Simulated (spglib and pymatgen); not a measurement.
# Y₂Ge₅Ru₃: one structure

The cell below is in an arbitrary setting: basis, origin, orientation and order of atoms are not standard.

```yaml
crystal:
  lattice:
    - [-4.91205, 6.20568, -2.87562]
    - [0.00000, 12.41136, 0.00000]
    - [9.82411, 0.00000, 0.00000]
  atoms:
    - { symbol: Ge, position: [0.99886, 0.67128, 0.83536] }
    - { symbol: Ge, position: [0.49886, 0.04045, 0.75943] }
    - { symbol: Ge, position: [0.99886, 0.08724, 0.83536] }
    - { symbol: Ge, position: [0.99886, 0.37926, 0.83536] }
    - { symbol: Ge, position: [0.49886, 0.21807, 0.41129] }
    - { symbol: Ge, position: [0.99886, 0.87926, 0.33536] }
    - { symbol: Ge, position: [0.99886, 0.58724, 0.33536] }
    - { symbol: Ge, position: [0.49886, 0.54045, 0.91129] }
    - { symbol: Ge, position: [0.49886, 0.71807, 0.25943] }
    - { symbol: Ge, position: [0.99886, 0.17128, 0.33536] }
    - { symbol: Ru, position: [0.99886, 0.37926, 0.33536] }
    - { symbol: Ru, position: [0.99886, 0.87926, 0.83536] }
    - { symbol: Ru, position: [0.49886, 0.98233, 0.99269] }
    - { symbol: Ru, position: [0.49886, 0.48233, 0.67803] }
    - { symbol: Ru, position: [0.49886, 0.27619, 0.17803] }
    - { symbol: Ru, position: [0.49886, 0.77619, 0.49269] }
    - { symbol: Y, position: [0.49886, 0.49022, 0.35437] }
    - { symbol: Y, position: [0.49886, 0.76830, 0.81635] }
    - { symbol: Y, position: [0.49886, 0.26830, 0.85437] }
    - { symbol: Y, position: [0.49886, 0.99022, 0.31635] }
```

Task: What is the symmetry of this crystal? Give space group, standard cell and sites.

Result: Orthorhombic, point group mmm, Pearson symbol oI40; the primitive cell holds 20 atoms. Sites, in one of the equivalent choices of origin:

Space group Ibam (No. 72); a = 9.824 Å, b = 12.411 Å, c = 5.751 Å, α = β = γ = 90.00°

```csv
atom,site,symmetry,x,y,z
Y,8j,..m,0.2690,0.1390,0.0000
Ge,8g,.2.,0.0000,0.2080,0.2500
Ge,8j,..m,0.3259,0.4112,0.0000
Ge,4b,222,0.0000,0.5000,0.2500
Ru,8j,..m,0.0927,0.3531,0.0000
Ru,4a,222,0.0000,0.0000,0.2500
```

Coordinates from mp-620812 of the Materials Project (computed, not measured). (spglib and pymatgen; tolerance 0.01 Å.)
